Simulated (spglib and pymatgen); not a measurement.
This cell was written in a non-standard basis with a shifted origin.

```
GdTiGe
1.0
    3.64401    -1.00116    -1.44454
    0.57392     3.82073    -1.20021
    1.65414     4.09291     7.00153
Gd Ge Ti
2 2 2
Direct
  0.63254   0.50587   0.09768
  0.28214   0.85627   0.39688
  0.07705   0.06136   0.98670
  0.83763   0.30078   0.50786
  0.45734   0.18107   0.74728
  0.95734   0.68107   0.74728
```

Question: Reduce this cell to its standard setting and name the space group.

Answer: Tetragonal, point group 4/mmm, Pearson symbol tI12; the primitive cell holds 6 atoms. Sites, in one of the equivalent choices of origin:

Space group I4/mmm (No. 139); a = b = 4.0457 Å, c = 15.5339 Å, α = β = γ = 90.00°

```
atom  site  symmetry       x       y       z
----  ----  --------  ------  ------  ------
Gd      4e       4mm  0.0000  0.0000  0.3248
Ti      4c      mmm.  0.0000  0.5000  0.0000
Ge      4e       4mm  0.0000  0.0000  0.1197
```

The structure is the DFT-relaxed one (GGA, GGA+U or r2SCAN) of Materials Project entry mp-20070. (spglib and pymatgen; tolerance 0.01 Å.)
